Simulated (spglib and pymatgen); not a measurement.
Simulated powder pattern, Fe Kα, λ = 1.93735 Å (kinematic, ideal powder, no thermal factors, no anomalous dispersion; the 14 strongest lines at most, above 1 %, up to 2θ = 90°):

| 2θ (°) | I/Imax (%) |
|---|---|
| 22.93 | 24 |
| 23.14 | 25 |
| 29.63 | 75 |
| 29.93 | 21 |
| 30.74 | 100 |
| 31.02 | 86 |
| 40.43 | 28 |
| 41.10 | 29 |
| 43.25 | 21 |
| 55.28 | 21 |
| 55.76 | 21 |
| 60.64 | 32 |
| 68.30 | 24 |
| 69.53 | 20 |

Task: Which structure gives this pattern?
(A) WO3, P2₁/c (No. 14), a = 7.7189 Å, b = 7.6802 Å, c = 7.7510 Å, α = γ = 90.00°, β = 90.18°
(B) Nb2O5, C2/m (No. 12), a = 29.0031 Å, b = 3.8374 Å, c = 17.8572 Å, α = γ = 90.00°, β = 125.06°
(C) NbRh3, P6₃/mmc (No. 194), a = b = 5.4944 Å, c = 13.4000 Å, α = β = 90.00°, γ = 120.00°
(D) SnO2, Pbcn (No. 60), a = 4.7267 Å, b = 5.7633 Å, c = 15.9262 Å, α = β = γ = 90.00°

Result: B, Nb2O5, C2/m (No. 12), a = 29.0031 Å, b = 3.8374 Å, c = 17.8572 Å, α = γ = 90.00°, β = 125.06°

Other candidates: WO3, DFT-relaxed, Materials Project mp-619461; NbRh3, DFT-relaxed, Materials Project mp-1191559; SnO2, DFT-relaxed, Materials Project mp-555487.

Coordinates from mp-1201852 of the Materials Project (computed, not measured). (spglib and pymatgen; tolerance 0.01 Å.)
